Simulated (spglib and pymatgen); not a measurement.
Space group P6₃/mcm (No. 193); a = b = 9.7174 Å, c = 7.0264 Å, α = β = 90.00°, γ = 120.00°

```json
[
 {"atom": "La", "site": "6g", "symmetry": "m2m", "x": "0.2623", "y": "0.2623", "z": "0.7500"},
 {"atom": "La", "site": "4d", "symmetry": "3.2", "x": "0.3333", "y": "0.6667", "z": "0.0000"},
 {"atom": "Pb", "site": "6g", "symmetry": "m2m", "x": "0.3869", "y": "0.3869", "z": "0.2500"},
 {"atom": "Cl", "site": "2b", "symmetry": "-3.m", "x": "0.0000", "y": "0.0000", "z": "0.0000"}
]
```

In the conventional cell, repeated periodically, the Cl atom at (0.0000, 0.0000, 0.0000) of the first cell is replaced by Sc; no atom relaxes.

Q: Give the symmetry of the changed crystal and its independent sites.

A: Trigonal, point group -3m (order 12, from 24), Pearson symbol hP18. Geometry alone; nothing is said of energy. Sites in one of the equivalent settings:

Space group P-31m (No. 162); a = b = 9.7174 Å, c = 7.0264 Å, α = β = 90.00°, γ = 120.00°

```csv
atom,site,symmetry,x,y,z
La,6k,..m,0.2623,0.2623,0.7500
La,2d,3.2,0.3333,0.6667,0.5000
La,2c,3.2,0.3333,0.6667,0.0000
Pb,6k,..m,0.3869,0.3869,0.2500
Cl,1b,-3.m,0.0000,0.0000,0.5000
Sc,1a,-3.m,0.0000,0.0000,0.0000
```

Coordinates from mp-1211404 of the Materials Project (computed, not measured). Worked out with spglib and pymatgen to 0.01 Å.
